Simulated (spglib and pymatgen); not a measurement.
Cs₂NdCuBr₆: a form to analyse

A powder of Cs₂NdCuBr₆ is cubic.

Simulated powder pattern, Fe Kα, λ = 1.93735 Å (kinematic, ideal powder, no thermal factors, no anomalous dispersion; the 18 strongest lines at most, above 1 %, up to 2θ = 90°):

```tsv
2θ (°)	I/Imax (%)
17.18	2.7
19.87	8.9
28.24	51
33.24	4.8
34.77	63
40.36	100
44.17	4.4
45.38	4.2
49.99	22
58.40	69
62.33	2.0
66.12	11
69.79	25
73.39	24
80.40	12
82.98	2.6
87.26	12
89.82	1.7
```

Q: Index the lines and give the lattice centring and cell parameters.

A: With 1/d² = (h² + k² + l²)/a², the values of sin²θ stand in the ratios 3 : 4 : 8 : 11 : 12 : 16 : 19 : 20 : 24 : 32 : 36 : 40 : 44 : 48 : 56 : 59 : 64 : 67. Centring F, a = 11.231 Å, b = 11.231 Å, c = 11.231 Å, α = 90.00°, β = 90.00°, γ = 90.00°. Lines: 17.18° (111), 19.87° (200), 28.24° (220), 33.24° (311), 34.77° (222), 40.36° (400), 44.17° (331), 45.38° (420), 49.99° (422), 58.40° (440), 62.33° (442)+(600), 66.12° (620), 69.79° (622), 73.39° (444), 80.40° (642), 82.98° (731)+(553), 87.26° (800), 89.82° (733). The structure behind the pattern has space group Fm-3m (No. 225); the lines alone need not fix it.

Coordinates from mp-1111885 of the Materials Project (computed, not measured). Analysis: spglib and pymatgen, 0.01 Å.
